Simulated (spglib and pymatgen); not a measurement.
Here is the system:

```yaml
crystal:
  lattice:
    - [4.58012, 0.00000, 0.00000]
    - [-2.29006, 3.96650, 0.00000]
    - [0.00000, 0.00000, 7.40532]
  atoms:
    - { symbol: Tb, position: [0.00000, 0.00000, 0.49585] }
    - { symbol: Tb, position: [0.00000, 0.00000, 0.99585] }
    - { symbol: Cu, position: [0.33333, 0.66667, 0.82422] }
    - { symbol: Cu, position: [0.66667, 0.33333, 0.32422] }
    - { symbol: Pb, position: [0.66667, 0.33333, 0.72583] }
    - { symbol: Pb, position: [0.33333, 0.66667, 0.22583] }
```

Problem. Reduce this cell to its standard setting and name the space group.

Solution. Hexagonal, point group 6mm, Pearson symbol hP6; the primitive cell holds 6 atoms. Sites, in one of the equivalent choices of origin:

Space group P6₃mc (No. 186); a = b = 4.580 Å, c = 7.405 Å, α = β = 90.00°, γ = 120.00°

```json
[
 {"atom": "Tb", "site": "2a", "symmetry": "3m.", "x": "0.0000", "y": "0.0000", "z": "0.4959"},
 {"atom": "Cu", "site": "2b", "symmetry": "3m.", "x": "0.6667", "y": "0.3333", "z": "0.3242"},
 {"atom": "Pb", "site": "2b", "symmetry": "3m.", "x": "0.3333", "y": "0.6667", "z": "0.2258"}
]
```

Coordinates from mp-20290 of the Materials Project (computed, not measured). By spglib and pymatgen, symprec 0.01 Å.
